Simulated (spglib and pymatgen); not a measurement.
Total pair distribution g(r) of the ideal crystal, all pairs weighted alike, broadened by a Gaussian of σ = 0.08 Å:

```json
[
 {"r (Å)": "1.9", "g(r)": "0.00"},
 {"r (Å)": "2.0", "g(r)": "0.02"},
 {"r (Å)": "2.1", "g(r)": "0.36"},
 {"r (Å)": "2.2", "g(r)": "1.68"},
 {"r (Å)": "2.3", "g(r)": "1.97"},
 {"r (Å)": "2.4", "g(r)": "2.08"},
 {"r (Å)": "2.5", "g(r)": "3.17"},
 {"r (Å)": "2.6", "g(r)": "3.01"},
 {"r (Å)": "2.7", "g(r)": "1.67"},
 {"r (Å)": "2.8", "g(r)": "1.98"},
 {"r (Å)": "2.9", "g(r)": "1.74"},
 {"r (Å)": "3.0", "g(r)": "0.54"},
 {"r (Å)": "3.1", "g(r)": "0.06"},
 {"r (Å)": "3.2", "g(r)": "0.00"},
 {"r (Å)": "3.3", "g(r)": "0.03"},
 {"r (Å)": "3.4", "g(r)": "0.14"},
 {"r (Å)": "3.5", "g(r)": "0.20"},
 {"r (Å)": "3.6", "g(r)": "0.44"},
 {"r (Å)": "3.7", "g(r)": "0.56"},
 {"r (Å)": "3.8", "g(r)": "0.71"},
 {"r (Å)": "3.9", "g(r)": "1.87"},
 {"r (Å)": "4.0", "g(r)": "1.68"},
 {"r (Å)": "4.1", "g(r)": "0.73"},
 {"r (Å)": "4.2", "g(r)": "0.37"},
 {"r (Å)": "4.3", "g(r)": "0.50"},
 {"r (Å)": "4.4", "g(r)": "2.09"},
 {"r (Å)": "4.5", "g(r)": "2.92"},
 {"r (Å)": "4.6", "g(r)": "1.44"},
 {"r (Å)": "4.7", "g(r)": "0.82"},
 {"r (Å)": "4.8", "g(r)": "0.51"},
 {"r (Å)": "4.9", "g(r)": "0.65"},
 {"r (Å)": "5.0", "g(r)": "1.39"},
 {"r (Å)": "5.1", "g(r)": "1.44"},
 {"r (Å)": "5.2", "g(r)": "0.93"},
 {"r (Å)": "5.3", "g(r)": "0.40"},
 {"r (Å)": "5.4", "g(r)": "0.19"},
 {"r (Å)": "5.5", "g(r)": "0.72"},
 {"r (Å)": "5.6", "g(r)": "0.86"},
 {"r (Å)": "5.7", "g(r)": "0.47"},
 {"r (Å)": "5.8", "g(r)": "0.90"},
 {"r (Å)": "5.9", "g(r)": "1.63"},
 {"r (Å)": "6.0", "g(r)": "1.62"}
]
```

Question: To which candidate does the pair distribution belong?
A) Er2Si5Ni3, Ibam (No. 72), a = 9.6228 Å, b = 11.0452 Å, c = 5.6129 Å, α = β = γ = 90.00°
B) Cr6Si7Ni16, Fm-3m (No. 225), a = b = c = 11.0525 Å, α = β = γ = 90.00°
C) CrSiNi, Pnma (No. 62), a = 5.7624 Å, b = 3.6189 Å, c = 6.9032 Å, α = β = γ = 90.00°
D) Lu2Si5Ni3, Ibam (No. 72), a = 9.6404 Å, b = 10.9272 Å, c = 5.5784 Å, α = β = γ = 90.00°

Answer: B, Cr6Si7Ni16, Fm-3m (No. 225), a = b = c = 11.0525 Å, α = β = γ = 90.00°

Other candidates: CrSiNi, DFT-relaxed, Materials Project mp-1103085; Er2Si5Ni3, DFT-relaxed, Materials Project mp-1188596; Lu2Si5Ni3, DFT-relaxed, Materials Project mp-1105977.

The structure is the DFT-relaxed one (GGA, GGA+U or r2SCAN) of Materials Project entry mp-541940. (spglib and pymatgen; tolerance 0.01 Å.)
